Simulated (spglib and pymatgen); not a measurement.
Total pair distribution g(r) of the ideal crystal, all pairs weighted alike, broadened by a Gaussian of σ = 0.08 Å:

```json
[
 {"r (Å)": "2.1", "g(r)": "0.00"},
 {"r (Å)": "2.2", "g(r)": "0.04"},
 {"r (Å)": "2.3", "g(r)": "0.86"},
 {"r (Å)": "2.4", "g(r)": "4.03"},
 {"r (Å)": "2.5", "g(r)": "4.86"},
 {"r (Å)": "2.6", "g(r)": "2.83"},
 {"r (Å)": "2.7", "g(r)": "2.01"},
 {"r (Å)": "2.8", "g(r)": "0.86"},
 {"r (Å)": "2.9", "g(r)": "0.42"},
 {"r (Å)": "3.0", "g(r)": "0.32"},
 {"r (Å)": "3.1", "g(r)": "0.29"},
 {"r (Å)": "3.2", "g(r)": "0.13"},
 {"r (Å)": "3.3", "g(r)": "0.38"},
 {"r (Å)": "3.4", "g(r)": "0.96"},
 {"r (Å)": "3.5", "g(r)": "1.00"},
 {"r (Å)": "3.6", "g(r)": "0.35"},
 {"r (Å)": "3.7", "g(r)": "0.07"},
 {"r (Å)": "3.8", "g(r)": "0.34"},
 {"r (Å)": "3.9", "g(r)": "0.91"},
 {"r (Å)": "4.0", "g(r)": "1.02"},
 {"r (Å)": "4.1", "g(r)": "0.73"},
 {"r (Å)": "4.2", "g(r)": "1.24"},
 {"r (Å)": "4.3", "g(r)": "1.62"},
 {"r (Å)": "4.4", "g(r)": "1.76"},
 {"r (Å)": "4.5", "g(r)": "1.51"},
 {"r (Å)": "4.6", "g(r)": "1.89"},
 {"r (Å)": "4.7", "g(r)": "2.34"},
 {"r (Å)": "4.8", "g(r)": "1.75"},
 {"r (Å)": "4.9", "g(r)": "1.33"},
 {"r (Å)": "5.0", "g(r)": "0.64"},
 {"r (Å)": "5.1", "g(r)": "0.19"},
 {"r (Å)": "5.2", "g(r)": "0.11"},
 {"r (Å)": "5.3", "g(r)": "0.22"},
 {"r (Å)": "5.4", "g(r)": "0.38"},
 {"r (Å)": "5.5", "g(r)": "0.46"},
 {"r (Å)": "5.6", "g(r)": "0.29"},
 {"r (Å)": "5.7", "g(r)": "0.32"},
 {"r (Å)": "5.8", "g(r)": "0.85"},
 {"r (Å)": "5.9", "g(r)": "1.31"},
 {"r (Å)": "6.0", "g(r)": "1.45"}
]
```

**Question.** Pick the candidate that matches the pair distribution.
(A) Ge2Mo, I4/mmm (No. 139), a = b = 3.3202 Å, c = 8.1864 Å, α = β = γ = 90.00°
(B) YGe, Cmcm (No. 63), a = 4.2826 Å, b = 10.7244 Å, c = 3.9546 Å, α = β = γ = 90.00°
(C) FeGe, C2/m (No. 12), a = 11.6470 Å, b = 3.9663 Å, c = 4.8950 Å, α = γ = 90.00°, β = 104.13°
(D) FeGe2, I4/mcm (No. 140), a = b = 5.9191 Å, c = 4.9028 Å, α = β = γ = 90.00°

**Answer.** C, FeGe, C2/m (No. 12), a = 11.6470 Å, b = 3.9663 Å, c = 4.8950 Å, α = γ = 90.00°, β = 104.13°

Other candidates: YGe, DFT-relaxed, Materials Project mp-9971; Ge2Mo, DFT-relaxed, Materials Project mp-10201; FeGe2, DFT-relaxed, Materials Project mp-21117.

Structure: Materials Project mp-22510, relaxed with DFT. By spglib and pymatgen, symprec 0.01 Å.
